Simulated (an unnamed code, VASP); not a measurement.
# SnGe2: VASP beside the unnamed code, part 2 of 2

Aim: how closely do two programs agree when they are given the same cell, functional and k mesh? The cell is generated by rule, not measured, and may not be a known phase. The cell is taken from a series of runs on this material, whose earlier steps may have relaxed, scaled, displaced or heated it; both programs get it as it stands.

VASP 6.6.1 and the unnamed code.

So far. Step 2 (unnamed code: single point, PBEsol, pair 1): The run ends at a pressure of -0.85 GPa, with forces up to 1.3 eV/Å. Step 3 (VASP: single point, PBEsol, pair 1): The run ends at a pressure of -0.93 GPa, with forces up to 1.3 eV/Å.

## 5. VASP: single point, PBEsol, pair 2

Level of this step: PBEsol; plane waves and PAW (Sn_d, Ge_d); invented cell (VASP).

With cell and atoms fixed, the geometry can't cause a difference; cores, projectors, grids and the points listed under the comparison can.

The input, INCAR:

```
SYSTEM = SnGe2
PREC = Accurate
ENCUT = 500
EDIFF = 1E-06
NELM = 120
ISMEAR = 1
SIGMA = 0.2
LREAL = .FALSE.
ALGO = Normal
GGA = PS
NBANDS = 104
LORBIT = 11
LWAVE = .FALSE.
LCHARG = .FALSE.
ISIF = 2
LASPH = .TRUE.
GGA_COMPAT = .FALSE.
KPAR = 2
```

The input, POSCAR:

```
SnGe2
1.0
    5.9457589544      0.0000000000      0.0000000000
    0.0000000000      5.9457589544      0.0000000000
    0.0000000000      0.0000000000     11.8915179088
Sn Ge
4 8
Direct
    0.0000000000      0.0000000000      0.0000000000
    0.0000000000      0.0000000000      0.5000000000
    0.5000000000      0.5000000000      0.2500000000
    0.5000000000      0.5000000000      0.7500000000
    0.2745112508      0.2254887492      0.1250000000
    0.2254887492      0.2745112508      0.6250000000
    0.7254887492      0.7745112508      0.1250000000
    0.7745112508      0.7254887492      0.6250000000
    0.6786442535      0.1786442535      0.3750000000
    0.8213557465      0.3213557465      0.8750000000
    0.3213557465      0.8213557465      0.3750000000
    0.1786442535      0.6786442535      0.8750000000
```

The input, KPOINTS:

```
Automatic mesh
0
Gamma
6 6 4
0 0 0
```

Potentials, in the order of the species: Sn_d and Ge_d (PBE family, release 64).

On the command line:

```bash
> mpirun -np 2 vasp_std
```

Numbers of over 12 decimals in the logs are rounded to 6 here.

The program printed:

```text
[banner, memory and clock lines left out]
running    2 mpi-ranks, on    1 nodes
[...]
[... a notice as in an earlier step ...]

 LDA part: xc-table for (Slater+PW92), standard interpolation
 POSCAR, INCAR and KPOINTS ok, starting setup
[...]
entering main loop
       N       E                     dE             d eps       ncg     rms          rms(c)
DAV:   1     0.218511923967E+04    0.21851E+04   -0.75374E+04 10144   0.332E+03
DAV:   2     0.487468643012E+03   -0.16977E+04   -0.16285E+04  8112   0.104E+03
DAV:   3     0.111720494693E+02   -0.47630E+03   -0.46218E+03  8400   0.284E+02
DAV:   4    -0.430118394617E+02   -0.54184E+02   -0.52647E+02  9296   0.105E+02
[...]
DAV:  12    -0.449771076980E+02   -0.16635E-04   -0.26707E-05  8760   0.205E-02    0.702E-03
DAV:  13    -0.449771143720E+02   -0.66740E-05   -0.77166E-06  6760   0.105E-02    0.298E-03
DAV:  14    -0.449771147990E+02   -0.42708E-06   -0.11878E-06  5976   0.649E-03
   1 F= -.44977115E+02 E0= -.44977115E+02  d E =0.170612E-05
```

OUTCAR, selected parts (step 5):

```text
  Total       -4.4399899     -4.4399899     -3.1997638      1.8835109      0.0000000      0.0000000
  in kB      -16.9215709    -16.9215709    -12.1948542      7.1783864      0.0000000      0.0000000
  external PRESSURE =     -15.3459986 kB  Pullay stress =       0.0000000 kB

 POSITION                                       TOTAL-FORCE (eV/Angst)
 -----------------------------------------------------------------------------------
      0.00000      0.00000      0.00000         0.000000      0.000000     -0.366529
      0.00000      0.00000      5.94576         0.000000      0.000000     -0.366529
      2.97288      2.97288      2.97288         0.000000      0.000000      0.347700
      2.97288      2.97288      8.91864         0.000000      0.000000      0.347700
      1.63218      1.34070      1.48644         0.527978     -0.585345      0.109043
      1.34070      1.63218      7.43220        -0.585345      0.527978      0.109043
      4.31358      4.60506      1.48644        -0.527978      0.585345      0.109043
      4.60506      4.31358      7.43220         0.585345     -0.527978      0.109043
      4.03506      1.06218      4.45932        -0.949550     -1.052694     -0.099629
      4.88358      1.91070     10.40508         1.052694      0.949550     -0.099629
      1.91070      4.88358      4.45932         0.949550      1.052694     -0.099629
      1.06218      4.03506     10.40508        -1.052694     -0.949550     -0.099629
 -----------------------------------------------------------------------------------
    total drift:                               -0.000000     -0.000000      0.000020

  FREE ENERGIE OF THE ION-ELECTRON SYSTEM (eV)
  ---------------------------------------------------
  free  energy   TOTEN  =       -44.9771147990 eV

  energy  without entropy=      -44.9771165052  energy(sigma->0) =      -44.97711537

[... 2 parts as in an earlier step ...]

[... 1 further part left out ...]
[key lines of the parts left out:]
E-fermi :   2.6755
```

The run ends at a pressure of -1.53 GPa, with forces up to 1.4 eV/Å.

## 6. The unnamed code: single point, PBEsol, pair 2

The same cell, functional, mesh and smearing now go to the unnamed code, which takes its cutoff from its data sets.

The cell is taken from a series of runs on this material, whose earlier steps may have relaxed, scaled, displaced or heated it; both programs get it as it stands.

The input, input.yaml:

```yaml
crystal:
  lattice:
    - [5.9457589544, 0.0, 0.0]
    - [0.0, 5.9457589544, 0.0]
    - [0.0, 0.0, 11.8915179088]
  atoms:
    - { symbol: Sn, position: [0.0, 0.0, 0.0] }
    - { symbol: Sn, position: [0.0, 0.0, 0.5] }
    - { symbol: Sn, position: [0.5, 0.5, 0.25] }
    - { symbol: Sn, position: [0.5, 0.5, 0.75] }
    - { symbol: Ge, position: [0.2745112508, 0.2254887492, 0.125] }
    - { symbol: Ge, position: [0.2254887492, 0.2745112508, 0.625] }
    - { symbol: Ge, position: [0.7254887492, 0.7745112508, 0.125] }
    - { symbol: Ge, position: [0.7745112508, 0.7254887492, 0.625] }
    - { symbol: Ge, position: [0.6786442535, 0.1786442535, 0.375] }
    - { symbol: Ge, position: [0.8213557465, 0.3213557465, 0.875] }
    - { symbol: Ge, position: [0.3213557465, 0.8213557465, 0.375] }
    - { symbol: Ge, position: [0.1786442535, 0.6786442535, 0.875] }
kpoints:
  mp_grid: { grid: [6, 6, 4] }
hamiltonian:
  xc: pbesol
scf:
  occupations: { method: methfessel_paxton, width: 0.2 }
output:
  forces: true
  stress: true
  eigenvalues: true
```

On the command line:

```bash
> dft run input.yaml --threads 8 --pin off --max-ram 14336MiB --backend cpu --events-out ev --progress --plain --runs-dir out
```

The program printed:

```text
[...]
Crystal: 12 atoms, lattice volume = 420.390 Å³
Basis set: ecut = 420 eV, 8183 PW (Γ), exchange–correlation on 80×80×160 points (8 copies of the dense FFT grid, shifted against one another)
Bands: 101, of which v1, the nominal top of the filled ones, is band 84 counted from 1 (83 counted from 0)
Symmetry: 4 space group operations
[...]
k-point 0: bands = [... 80 lower, 4.3843, 4.4376, 4.5719, 4.7882, 4.9830, 5.0419, 5.2390, 5.6492, ... 13 higher]
  k-point 1: bands = [... 80 lower, 3.9774, 4.5074, 4.7722, 4.8625, 4.9304, 4.9766, 5.4647, 5.8180, ... 13 higher]
  k-point 2: bands = [... 80 lower, 4.1907, 4.1907, 4.8242, 4.8242, 5.0687, 5.0687, 5.7219, 5.7219, ... 13 higher]
  k-point 38: bands = [... 80 lower, 4.4094, 4.4094, 5.4340, 5.4340, 5.6505, 5.6505, 5.7732, 5.7732, ... 13 higher]
[key lines of the parts left out:]
SCF converged after 8 iterations
Free energy (F): -57815.542961 eV
Fermi energy:    4.937453 eV
P = ⅓ Tr σ = -1.4520 GPa (-14.520 kbar)
```

Wall time 38 s (8 threads of Arm Neoverse N1, shared host); peak memory 2.4 GiB.

The run ends at a pressure of -1.45 GPa, with forces up to 1.4 eV/Å.

## 7. Side by side

The two programs side by side:

```
      quantity  unnamed  VASP  difference
pressure (GPa)   -1.45  -1.53       +0.08
```

Forces on 10 of the 12 atoms, those with the largest forces and the largest differences (eV/Å; atoms numbered as in POSCAR):

```
atom         unnamed x, y, z            VASP x, y, z
 Sn1    0.000, 0.000, -0.369    0.000, 0.000, -0.367
 Sn2    0.000, 0.000, -0.369    0.000, 0.000, -0.367
 Sn4     0.000, 0.000, 0.350     0.000, 0.000, 0.348
 Ge5    0.529, -0.586, 0.109    0.528, -0.585, 0.109
 Ge6    -0.586, 0.529, 0.109    -0.585, 0.528, 0.109
 Ge8    0.586, -0.529, 0.109    0.585, -0.528, 0.109
 Ge9  -0.951, -1.054, -0.100  -0.950, -1.053, -0.100
Ge10    1.054, 0.951, -0.100    1.053, 0.950, -0.100
Ge11    0.951, 1.054, -0.100    0.950, 1.053, -0.100
Ge12  -1.054, -0.951, -0.100  -1.053, -0.950, -0.100
```

The forces differ by 1.1 meV/Å r.m.s., which is 0.2 % of the r.m.s. force of 0.556 eV/Å (both taken over all components).

## 8. VASP: single point, PBEsol, pair 3

A single point takes one fixed geometry, so differences don't come from the geometry; what else differs is listed under the comparison.

INCAR is that of step 5.

The input, POSCAR:

```
SnGe2
1.0
    5.9457589544      5.9457589544      0.0000000000
    5.9457589544      0.0000000000      5.9457589544
    5.9457589544      0.0000000000     -5.9457589544
Sn Ge
4 8
Direct
    0.0000000000      0.5013524371      0.5000000000
    0.0000000000      0.9986475629      0.0000000000
    0.5000000000      0.2486475629      0.7500000000
    0.5000000000      0.7513524371      0.2500000000
    0.2461941873      0.1278541434      0.8769029064
    0.2538058127      0.6221458566      0.3730970936
    0.7500000000      0.1297570498      0.8750000000
    0.7500000000      0.6202429502      0.3750000000
    0.2538058127      0.6240483307      0.8730970936
    0.2461941873      0.1259516693      0.3769029064
    0.7500000000      0.1297570498      0.3750000000
    0.7500000000      0.6202429502      0.8750000000
```

The input, KPOINTS:

```
Automatic mesh
0
Gamma
6 6 6
0 0 0
```

On the command line:

```bash
> mpirun -np 2 vasp_std
```

The program printed:

```text
[... set-up lines as in an earlier step ...]
 entering main loop
       N       E                     dE             d eps       ncg     rms          rms(c)
DAV:   1     0.219451303811E+04    0.21945E+04   -0.75433E+04 11960   0.333E+03
DAV:   2     0.490695188360E+03   -0.17038E+04   -0.16332E+04  9568   0.104E+03
DAV:   3     0.140607151410E+02   -0.47663E+03   -0.46265E+03  9864   0.284E+02
DAV:   4    -0.404876047602E+02   -0.54548E+02   -0.52813E+02 10904   0.106E+02
[...]
DAV:  11    -0.425400325871E+02   -0.23104E-04   -0.19423E-04 11040   0.962E-02    0.121E-02
DAV:  12    -0.425400411461E+02   -0.85590E-05   -0.65157E-05 11384   0.705E-02    0.652E-03
DAV:  13    -0.425400414502E+02   -0.30415E-06   -0.56315E-06  7688   0.433E-02
   1 F= -.42540041E+02 E0= -.42537410E+02  d E =-.789520E-02
```

From OUTCAR (step 8):

```text
  Total        0.0483605      0.0593331      0.0483605      0.0000000      0.0000000      0.0015805
  in kB        0.1843102      0.2261289      0.1843102      0.0000000      0.0000000      0.0060237
  external PRESSURE =       0.1982498 kB  Pullay stress =       0.0000000 kB

 POSITION                                       TOTAL-FORCE (eV/Angst)
 -----------------------------------------------------------------------------------
      5.95380      0.00000      0.00804         0.049715     -0.002146      0.049715
      5.93772      0.00000      5.93772        -0.049715     -0.002146     -0.049715
      8.91060      2.97288     -2.98092        -0.049715      0.002146     -0.049715
      8.92668      2.97288      2.98092         0.049715      0.002146      0.049715
      7.43785      1.46381     -4.45366         0.020268     -0.097030      0.020268
      7.42654      1.50907      1.48078        -0.020268      0.097030     -0.020268
     10.43336      4.45932     -4.43103         0.118870      0.000000      0.118870
     10.37679      4.45932      1.45816        -0.118870     -0.000000     -0.118870
     10.41073      1.50907     -1.48078         0.020268      0.097030      0.020268
      4.45366      1.46381     -1.49210        -0.020268     -0.097030     -0.020268
      7.46048      4.45932     -1.45816         0.118870     -0.000000      0.118870
     13.34967      4.45932     -1.51472        -0.118870      0.000000     -0.118870
 -----------------------------------------------------------------------------------
    total drift:                               -0.000000      0.000000      0.000000

  FREE ENERGIE OF THE ION-ELECTRON SYSTEM (eV)
  ---------------------------------------------------
  free  energy   TOTEN  =       -42.5400414502 eV

  energy  without entropy=      -42.5321462518  energy(sigma->0) =      -42.53740972

[... 3 further parts left out ...]
[key lines of the parts left out:]
E-fermi :   2.7181
```

The run ends at a pressure of 0.02 GPa, with forces up to 0.17 eV/Å.

## 9. The unnamed code: single point, PBEsol, pair 3

The same cell, functional, mesh and smearing now go to the unnamed code, which takes its cutoff from its data sets.

The cell is taken from a series of runs on this material, whose earlier steps may have relaxed, scaled, displaced or heated it; both programs get it as it stands.

The input, input.yaml:

```yaml
crystal:
  lattice:
    - [5.9457589544, 5.9457589544, 0.0]
    - [5.9457589544, 0.0, 5.9457589544]
    - [5.9457589544, 0.0, -5.9457589544]
  atoms:
    - { symbol: Sn, position: [0.0, 0.5013524371, 0.5] }
    - { symbol: Sn, position: [0.0, -0.0013524371, 1.0] }
    - { symbol: Sn, position: [0.5, 0.2486475629, 0.75] }
    - { symbol: Sn, position: [0.5, 0.7513524371, 0.25] }
    - { symbol: Ge, position: [0.2461941873, 0.1278541434, 0.8769029064] }
    - { symbol: Ge, position: [0.2538058127, 0.6221458566, 0.3730970936] }
    - { symbol: Ge, position: [0.75, 0.1297570498, 0.875] }
    - { symbol: Ge, position: [0.75, 0.6202429502, 0.375] }
    - { symbol: Ge, position: [0.2538058127, 0.6240483307, 0.8730970936] }
    - { symbol: Ge, position: [0.2461941873, 0.1259516693, 0.3769029064] }
    - { symbol: Ge, position: [0.75, 0.1297570498, 0.375] }
    - { symbol: Ge, position: [0.75, 0.6202429502, 0.875] }
kpoints:
  mp_grid: { grid: [6, 6, 6] }
hamiltonian:
  xc: pbesol
scf:
  occupations: { method: methfessel_paxton, width: 0.2 }
output:
  forces: true
  stress: true
  eigenvalues: true
```

On the command line:

```bash
> dft run input.yaml --threads 8 --pin off --max-ram 14336MiB --backend cpu --events-out ev --progress --plain --runs-dir out
```

The program printed:

```text
[...]
Crystal: 12 atoms, lattice volume = 420.390 Å³
Basis set: ecut = 420 eV, 8099 PW (Γ), exchange–correlation on 120×120×120 points (8 copies of the dense FFT grid, shifted against one another)
Bands: 101, of which v1, the nominal top of the filled ones, is band 84 counted from 1 (83 counted from 0)
Symmetry: 8 space group operations
[...]
k-points: 46 of 216
[...]
k-point 0: bands = [... 80 lower, 4.7692, 4.7705, 4.7712, 5.6323, 5.6343, 5.6349, 6.4089, 6.4234, ... 13 higher]
  k-point 1: bands = [... 80 lower, 4.6697, 4.6707, 4.9785, 5.3086, 5.3098, 5.6884, 5.9594, 6.2044, ... 13 higher]
  k-point 2: bands = [... 80 lower, 4.3829, 4.3899, 4.9108, 5.0258, 5.0332, 5.0663, 5.6520, 5.6555, ... 13 higher]
  k-point 45: bands = [... 80 lower, 4.1498, 4.1519, 4.3135, 4.3144, 5.2435, 5.2495, 5.6384, 5.6422, ... 13 higher]
[key lines of the parts left out:]
SCF converged after 7 iterations
Free energy (F): -57813.103969 eV
Fermi energy:    4.979950 eV
P = ⅓ Tr σ = 0.0980 GPa (0.980 kbar)
```

Wall time 26 s (8 threads of Arm Neoverse N1, shared host); peak memory 2.8 GiB.

The run ends at a pressure of 0.10 GPa, with forces up to 0.17 eV/Å.

## 10. Side by side

Both answers:

```
      quantity  unnamed  VASP  difference
pressure (GPa)    0.10  0.02       +0.08
```

Forces on 8 of the 12 atoms, those with the largest forces and the largest differences (eV/Å; atoms numbered as in POSCAR):

```
atom         unnamed x, y, z            VASP x, y, z
 Ge5    0.020, -0.098, 0.020    0.020, -0.097, 0.020
 Ge6   -0.020, 0.098, -0.020   -0.020, 0.097, -0.020
 Ge7     0.119, 0.000, 0.119     0.119, 0.000, 0.119
 Ge8   -0.119, 0.000, -0.119   -0.119, 0.000, -0.119
 Ge9     0.020, 0.098, 0.020     0.020, 0.097, 0.020
Ge10  -0.020, -0.098, -0.020  -0.020, -0.097, -0.020
Ge11     0.119, 0.000, 0.119     0.119, 0.000, 0.119
Ge12   -0.119, 0.000, -0.119   -0.119, 0.000, -0.119
```

The forces differ by 0.3 meV/Å r.m.s., which is 0.5 % of the r.m.s. force of 0.069 eV/Å (both taken over all components).

## 11. What came out

```yaml
r_m_s_force_difference_single_point_pbesol_pair_1: 0.12 % of the r.m.s. force
r_m_s_force_difference_single_point_pbesol_pair_2: 0.19 % of the r.m.s. force
r_m_s_force_difference_single_point_pbesol_pair_3: 0.35 meV/Å
```

**Reading.** The r.m.s. force difference is 0.19 % of the r.m.s. force (single point, PBEsol, pair 2), within the 3 % picked in this series as the mark of a large difference. Such differences can come from data sets, numerical settings and the points named under the comparisons, not from the functional's error against experiment.

[Lines on the potential files, build, host, timing and source positions are cut from VASP's logs without a mark.]

[Logs are printed without paths, hosts, clocks, repeated set-up lines and the standing remarks that a program may print on its own settings, such as how far it seeks lower states.]

[Hosts, paths, dates, database ids (printed as entryN), source tags and the programs' standing remarks are cut or masked in the printed files.]

[VASP runs that did not converge can be left out without a line of their own.]
